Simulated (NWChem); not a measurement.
Molecule: C₃H₄ClF; SMILES ClC1(F)CC1

All runs: NWChem. Pople sets run with spherical d functions. STO-3G and 3-21G are far too small for this property and stand as cheap habits. All runs use the structure optimised with PBE0/def2-SVP. Field at 589 nm.

| level | isotropic polarisability (bohr³) | anisotropy (bohr³) |
|---|---|---|
| B3LYP/STO-3G | [?] | [?] |
| B3LYP/6-31G* | 39.5 | 14.5 |
| B3LYP/def2-SVP | 39.5 | 12.6 |
| B3LYP/def2-SVPD | 51.2 | 12.5 |
| B3LYP/aug-cc-pVDZ | 51.8 | 13.2 |

Task: Complete the blanks.

Result: 
- B3LYP/STO-3G, isotropic polarisability (bohr³): 20.1
- B3LYP/STO-3G, anisotropy (bohr³): 11.0
